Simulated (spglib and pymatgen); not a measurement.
## YbSi3Ni5 in Pnma

Space group Pnma (No. 62); a = 18.693 Å, b = 3.772 Å, c = 6.681 Å, α = 90.00°, β = 90.00°, γ = 90.00°

| atom | site | symmetry | x | y | z |
|---|---|---|---|---|---|
| Yb | 4c | .m. | 0.1432 | 0.2500 | 0.8776 |
| Si | 4c | .m. | 0.4150 | 0.2500 | 0.0836 |
| Si | 4c | .m. | 0.2373 | 0.2500 | 0.3788 |
| Si | 4c | .m. | 0.0753 | 0.7500 | 0.1545 |
| Ni | 4c | .m. | 0.2012 | 0.7500 | 0.1862 |
| Ni | 4c | .m. | 0.4946 | 0.2500 | 0.3684 |
| Ni | 4c | .m. | 0.0147 | 0.2500 | 0.6183 |
| Ni | 4c | .m. | 0.1148 | 0.2500 | 0.3552 |
| Ni | 4c | .m. | 0.2940 | 0.2500 | 0.0707 |

Question: How many optical modes are there at Γ, of which symmetry, and which show in IR and Raman spectra?

Answer: Point group mmm, 36 atoms in the primitive cell, 108 modes. Γ = 18Ag + 9B1g + 18B2g + 9B3g + 9Au + 18B1u + 9B2u + 18B3u. Acoustic: B1u + B2u + B3u. IR active: 17B1u + 8B2u + 17B3u. Raman active: 18Ag + 9B1g + 18B2g + 9B3g. Silent: 9Au. (Labels as in phonopy's character tables, standard setting.)

Coordinates from mp-1201820 of the Materials Project (computed, not measured). By spglib and pymatgen, symprec 0.01 Å.
